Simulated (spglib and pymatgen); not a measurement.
A powder of Sr2CrWO6 is tetragonal.

Simulated powder pattern, Cu Kα1, λ = 1.54056 Å (kinematic, ideal powder, no thermal factors, no anomalous dispersion; the 18 strongest lines at most, above 1 %, up to 2θ = 90°):

```tsv
2θ (°)	I/Imax (%)
19.21	37
22.06	8.0
31.40	51
31.73	100
37.07	16
37.63	7.2
45.00	34
45.96	16
49.80	7.0
56.11	41
56.72	20
59.67	4.3
65.53	10
66.28	20
74.47	8.9
74.65	8.8
76.06	8.4
83.72	10
```

Question: What lattice and cell parameters give these lines?

Answer: Centring I, a = b = 5.693 Å, c = 7.892 Å, α = β = γ = 90.00°. Lines: 19.21° (101), 22.06° (110), 31.40° (200), 31.73° (112), 37.07° (211), 37.63° (103), 45.00° (220), 45.96° (004), 49.80° (213), 56.11° (312), 56.72° (204), 59.67° (321), 65.53° (400), 66.28° (224), 74.47° (420), 74.65° (332), 76.06° (116), 83.72° (404). The structure behind the pattern has space group I4/mmm (No. 139); the lines alone need not fix it.

Structure: Materials Project mp-1207052, relaxed with DFT. Worked out with spglib and pymatgen to 0.01 Å.
